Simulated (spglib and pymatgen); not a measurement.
Given:

```cif
data_In4S8Zn2
_chemical_formula_sum 'Zn2 In4 S8'
_space_group_name_H-M_alt 'P 1'
_space_group_IT_number 1
_cell_length_a 3.92356
_cell_length_b 3.92356
_cell_length_c 26.60877
_cell_angle_alpha 90.000
_cell_angle_beta 90.000
_cell_angle_gamma 120.000
loop_
_space_group_symop_operation_xyz
  'x, y, z'
loop_
_atom_site_label
_atom_site_type_symbol
_atom_site_fract_x
_atom_site_fract_y
_atom_site_fract_z
_atom_site_occupancy
Zn1 Zn 0.33333 0.66667 0.57837 1
Zn2 Zn 0.66667 0.33333 0.42163 1
In1 In 0.33333 0.66667 0.10612 1
In2 In 0.66667 0.33333 0.89388 1
In3 In 0.00000 0.00000 0.74242 1
In4 In 0.00000 0.00000 0.25758 1
S1 S 0.66667 0.33333 0.57183 1
S2 S 0.33333 0.66667 0.42817 1
S3 S 0.33333 0.66667 0.19673 1
S4 S 0.66667 0.33333 0.80327 1
S5 S 0.66667 0.33333 0.06332 1
S6 S 0.33333 0.66667 0.93668 1
S7 S 0.66667 0.33333 0.30305 1
S8 S 0.33333 0.66667 0.69695 1
```

**Question.** Reduce this cell to its standard setting and name the space group.

**Answer.** Trigonal, point group -3m, Pearson symbol hP14; the primitive cell holds 14 atoms. Sites, in one of the equivalent choices of origin:

Space group P-3m1 (No. 164); a = b = 3.9236 Å, c = 26.6088 Å, α = β = 90.00°, γ = 120.00°

```
atom  site  symmetry       x       y       z
----  ----  --------  ------  ------  ------
Zn      2d       3m.  0.6667  0.3333  0.4216
In      2d       3m.  0.3333  0.6667  0.1061
In      2c       3m.  0.0000  0.0000  0.2576
S       2d       3m.  0.3333  0.6667  0.4282
S       2d       3m.  0.3333  0.6667  0.1967
S       2d       3m.  0.6667  0.3333  0.0633
S       2d       3m.  0.6667  0.3333  0.3030
```

Coordinates from mp-21409 of the Materials Project (computed, not measured). Worked out with spglib and pymatgen to 0.01 Å.
